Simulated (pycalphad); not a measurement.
# Phase fractions of Mg-0.9402Li-83.44Al (wt.%)

Computed with pycalphad from the COST 507 light-alloy database (1999), at 1 atm. The data set is of 1999 and partly superseded. Phase fractions are per mole of atoms. Kinetics are ignored, which matters at the lower temperatures.

```tsv
T (°C)	LIQUID	FCC_A1	ALMG_BETA	ALLI
577	1.000	-	-	-
527	0.539	0.461	-	-
477	0.268	0.732	-	-
427	-	[?]	[?]	-
377	-	[?]	[?]	-
327	-	0.731	0.266	0.003
277	-	0.652	0.322	0.026
227	-	0.599	0.358	0.042
177	-	0.562	0.384	0.054
127	-	0.536	0.401	0.063
77	-	0.519	0.413	0.068
```

**Question.** Fill in the missing entries.

**Answer.** 
- 427, FCC_A1: 0.937
- 427, ALMG_BETA: 0.063
- 377, FCC_A1: 0.814
- 377, ALMG_BETA: 0.186

Database names, with the compositions (at.%) that they take in these runs: ALMG_BETA: Al 61 Mg 39; ALLI: Al 52 Li 47. FCC_A1 is fcc.
